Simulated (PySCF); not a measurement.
Gas-phase reaction: TaCl4NH2 + Cl = TaCl5 + N + H2

Method: PySCF energies plus ideal-gas RRHO corrections (1 bar). † marks an energy on the PBE0/def2-TZVP geometry and frequencies; other levels use their own. MP2 freezes the core. Open shells (unrestricted): Cl (multiplicity 2), N (multiplicity 4); the rest are closed-shell singlets. Spin-orbit splitting is ignored; it lowers the true energy and changes the entropy of Cl. B3LYP is the form with VWN-RPA correlation. Ta: scalar-relativistic def2 core potential, no spin-orbit coupling. TaCl4NH2: computed as isolated molecules; such fragments, hydroxides, amides, oligomers or adducts are transient or little studied in the gas. MP2 isn't extrapolated to the basis-set limit.

```json
[
 {"level": "B3LYP/def2-TZVP†", "ΔH°(298 K), kJ": "296"},
 {"level": "BLYP/def2-TZVP†", "ΔH°(298 K), kJ": "301"},
 {"level": "M06-2X/def2-TZVP†", "ΔH°(298 K), kJ": "___"},
 {"level": "MP2/def2-SVP†", "ΔH°(298 K), kJ": "___"},
 {"level": "PBE/def2-SVP", "ΔH°(298 K), kJ": "318"},
 {"level": "PBE0/def2-QZVP†", "ΔH°(298 K), kJ": "___"},
 {"level": "PBE0/def2-SVP†", "ΔH°(298 K), kJ": "302"},
 {"level": "PBE0/def2-TZVP", "ΔH°(298 K), kJ": "295"},
 {"level": "r2SCAN/def2-TZVP†", "ΔH°(298 K), kJ": "272"},
 {"level": "ωB97M-V/def2-TZVP†", "ΔH°(298 K), kJ": "___"}
]
```

Task: Fill in the missing entries.

Result: 
- M06-2X/def2-TZVP†, ΔH°(298 K), kJ: 293
- MP2/def2-SVP†, ΔH°(298 K), kJ: 266
- PBE0/def2-QZVP†, ΔH°(298 K), kJ: 300
- ωB97M-V/def2-TZVP†, ΔH°(298 K), kJ: 294
